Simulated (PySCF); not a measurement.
Gas-phase reaction: SnH₂ + NH₃ = SnH₄ + NH

Energies from PySCF (xtb for GFN2), thermal terms from the rigid-rotor harmonic-oscillator model, ideal gas at 1 bar. † marks an energy on the PBE0/def2-TZVP geometry and frequencies; other levels use their own. CCSD(T) freezes the core. Open shells (unrestricted): NH (multiplicity 3); the rest are closed-shell singlets. GFN2 has no spin-polarisation term. B3LYP is the form with VWN-RPA correlation. Sn: scalar-relativistic def2 core potential, no spin-orbit coupling. SnH₂: computed as isolated molecules; such fragments, hydroxides, amides, oligomers or adducts are transient or little studied in the gas. CCSD(T) isn't extrapolated to the basis-set limit; its ΔH°(298 K) is 274.2 kJ in def2-SVP and 293.1 kJ in def2-TZVPP. The harmonic model lacks anharmonicity and excited electronic states, which grow with temperature; levels with a mode under 35 cm⁻¹ are left out.

ΔH° and ΔS° at 298 K: B3LYP/def2-TZVP† 318 kJ, -12 J/K; CCSD(T)/def2-SVP† 274 kJ, -12 J/K; CCSD(T)/def2-TZVPP† 293 kJ, -12 J/K; GFN2-xTB 600 kJ, -14 J/K.

Question: With the heat capacities included, give log10 K (1 bar) at 800, 1000, 1200, 1400, 1600 K from B3LYP/def2-TZVP†, CCSD(T)/def2-SVP†, CCSD(T)/def2-TZVPP†, GFN2-xTB.

Answer: 
```csv
T (K),B3LYP/def2-TZVP†,CCSD(T)/def2-SVP†,CCSD(T)/def2-TZVPP†,GFN2-xTB
800,-21.2,-18.3,-19.6,-39.7
1000,-16.9,-14.6,-15.6,-31.8
1200,-14.1,-12.2,-13.0,-26.5
1400,-12.0,-10.4,-11.1,-22.7
1600,-10.4,-9.0,-9.6,-19.8
```
